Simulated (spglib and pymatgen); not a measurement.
## BaFeO3: one structure

```cif
data_Ba6Fe6O18
_chemical_formula_sum 'Ba6 Fe6 O18'
_space_group_name_H-M_alt 'P63/mmc'
_space_group_IT_number 194
_space_group_name_Hall '-P 6c 2c'
_cell_length_a 5.64448
_cell_length_b 5.64448
_cell_length_c 13.69047
_cell_angle_alpha 90.000
_cell_angle_beta 90.000
_cell_angle_gamma 120.000
loop_
_atom_site_label
_atom_site_type_symbol
_atom_site_symmetry_multiplicity
_atom_site_Wyckoff_symbol
_atom_site_fract_x
_atom_site_fract_y
_atom_site_fract_z
_atom_site_occupancy
Ba1 Ba 2 b 0.00000 0.00000 0.25000 1
Ba2 Ba 4 f 0.33333 0.66667 0.09053 1
Fe1 Fe 2 a 0.00000 0.00000 0.00000 1
Fe2 Fe 4 f 0.66667 0.33333 0.15585 1
O1 O 6 h 0.52225 0.04451 0.25000 1
O2 O 12 k 0.34477 0.17239 0.08331 1
```

### Question
List the strongest reflections for neutron radiation (λ = 1.5401 Å).

### Answer
Simulated powder pattern, neutron, λ = 1.5401 Å (kinematic, ideal powder, no thermal factors, coherent scattering alone; the 30 strongest lines at most, above 1 %, up to 2θ = 90°):

```
2θ (°)  I/Imax (%)          hkl
------  ----------  -----------
19.26           63   (1 0 -1 1)
22.32           30   (1 0 -1 2)
31.67           30   (1 1 -2 0)
31.88           21   (1 0 -1 4)
39.09           19   (2 0 -2 2)
39.45           14       (0006)
41.88           60   (2 0 -2 3)
45.55          100   (2 0 -2 4)
49.96           40   (2 0 -2 5)
51.15           16   (2 1 -3 2)
51.44           27   (1 1 -2 6)
56.41          9.1   (3 0 -3 0)
56.54           13   (2 1 -3 4)
60.37           22   (2 1 -3 5)
60.57           24   (2 0 -2 7)
66.15           95   (2 2 -4 0)
66.64           36   (2 0 -2 8)
69.61           12   (3 1 -4 1)
69.97           13   (2 1 -3 7)
71.00           19   (3 0 -3 6)
73.21           45   (2 0 -2 9)
75.31           16   (3 1 -4 4)
79.35           11  (1 0 -1 11)
79.83           23   (2 2 -4 6)
81.43           20   (4 0 -4 3)
83.99           35   (4 0 -4 4)
84.90           22   (0 0 0 12)
87.10           23   (3 2 -5 1)
87.27           20   (4 0 -4 5)
88.86           11  (2 1 -3 10)
```

Coordinates from mp-1192651 of the Materials Project (computed, not measured). By spglib and pymatgen, symprec 0.01 Å.
